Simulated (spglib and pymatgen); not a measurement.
Space group P6₃/m (No. 176); a = b = 8.9039 Å, c = 7.9471 Å, α = β = 90.00°, γ = 120.00°

| atom | site | symmetry | x | y | z |
|---|---|---|---|---|---|
| Tc | 6h | m.. | 0.0595 | 0.3972 | 0.2500 |
| O | 6h | m.. | 0.4707 | 0.1466 | 0.2500 |
| F | 12i | 1 | 0.1141 | 0.4206 | 0.0229 |
| F | 6h | m.. | 0.0794 | 0.2027 | 0.2500 |
| F | 6h | m.. | 0.1495 | 0.6421 | 0.2500 |

### Question
Which lines does a powder of this crystal give with neutron radiation (λ = 1.5401 Å)?

### Answer
Simulated powder pattern, neutron, λ = 1.5401 Å (kinematic, ideal powder, no thermal factors, coherent scattering alone; the 30 strongest lines at most, above 1 %, up to 2θ = 90°):

| 2θ (°) | d (Å) | I/Imax (%) | hkl |
|---|---|---|---|
| 11.46 | 7.711 | 18 | (1 0 -1 0) |
| 16.00 | 5.534 | 17 | (1 0 -1 1) |
| 19.92 | 4.452 | 17 | (1 1 -2 0) |
| 22.35 | 3.974 | 38 | (0002) |
| 22.87 | 3.884 | 69 | (1 1 -2 1) |
| 30.64 | 2.914 | 25 | (1 2 -3 0)+(2 1 -3 0) |
| 36.71 | 2.446 | 22 | (3 0 -3 1) |
| 38.25 | 2.350 | 100 | (1 2 -3 2)+(2 1 -3 2) |
| 40.48 | 2.226 | 31 | (2 2 -4 0) |
| 42.21 | 2.139 | 22 | (3 1 -4 0)+(1 3 -4 0) |
| 45.61 | 1.987 | 66 | (0004) |
| 47.09 | 1.928 | 24 | (4 0 -4 0) |
| 48.27 | 1.883 | 25 | (1 3 -4 2)+(3 1 -4 2) |
| 49.35 | 1.845 | 19 | (3 0 -3 3) |
| 51.61 | 1.769 | 28 | (3 2 -5 0)+(2 3 -5 0) |
| 52.97 | 1.727 | 20 | (2 3 -5 1)+(3 2 -5 1) |
| 54.47 | 1.683 | 24 | (4 1 -5 0)+(1 4 -5 0) |
| 61.92 | 1.497 | 25 | (1 1 -2 5) |
| 62.60 | 1.482 | 28 | (2 2 -4 4) |
| 63.88 | 1.456 | 22 | (3 1 -4 4)+(1 3 -4 4) |
| 67.56 | 1.385 | 26 | (5 1 -6 0)+(1 5 -6 0) |
| 67.64 | 1.384 | 24 | (4 0 -4 4) |
| 71.30 | 1.321 | 31 | (3 2 -5 4)+(2 3 -5 4) |
| 73.70 | 1.284 | 25 | (4 1 -5 4)+(1 4 -5 4) |
| 77.79 | 1.226 | 21 | (4 0 -4 5) |
| 79.23 | 1.208 | 44 | (3 4 -7 2)+(4 3 -7 2) |
| 79.38 | 1.206 | 19 | (1 2 -3 6)+(2 1 -3 6) |
| 81.28 | 1.182 | 25 | (2 3 -5 5)+(3 2 -5 5) |
| 81.89 | 1.175 | 17 | (2 4 -6 4)+(4 2 -6 4) |
| 85.34 | 1.136 | 36 | (5 1 -6 4)+(1 5 -6 4) |

The structure is the DFT-relaxed one (GGA, GGA+U or r2SCAN) of Materials Project entry mp-27477. By spglib and pymatgen, symprec 0.01 Å.
